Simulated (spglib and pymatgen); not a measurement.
Film: BaGePt, P2₁3 (No. 198), a = b = c = 6.8051 Å, α = β = γ = 90.00°.

Substrate: Si, Fd-3m, origin choice 1 (No. 227), a = b = c = 5.4437 Å, α = β = γ = 90.00°; face (111).

How well do low-index faces of BaGePt match Si (111)? Give a small common cell within about 3 % in length and 1 % in angle.

Several could match; the one computed here: lattice matching after Zur and McGill, cells up to 250 Å², about 3 % in length and 1 % in angle, strain as put on the film; geometry alone, chemistry at the interface ignored.

| film face | film meshes | substrate meshes | area (Å²) | side 1 (Å) | side 2 (Å) | angle (°) | strain 1 (%) | strain 2 (%) |
|---|---|---|---|---|---|---|---|---|
| (001) | 4 | 14 | 179.6 | 6.67 | 26.94 | 90.0 | -2.0 | -1.0 |
| (110) | 2 | 10 | 128.3 | 6.67 | 19.25 | 90.0 | -2.0 | -0.0 |
| (111) | 3 | 19 | 243.8 | 16.78 | 16.78 | 60.0 | +0.7 | +0.7 |
| (211) | none | – | – | – | – | – | – | – |

Si: Coordinates from mp-149 of the Materials Project (computed, not measured).

Structure: Materials Project mp-22151, relaxed with DFT. Worked out with spglib and pymatgen to 0.01 Å.
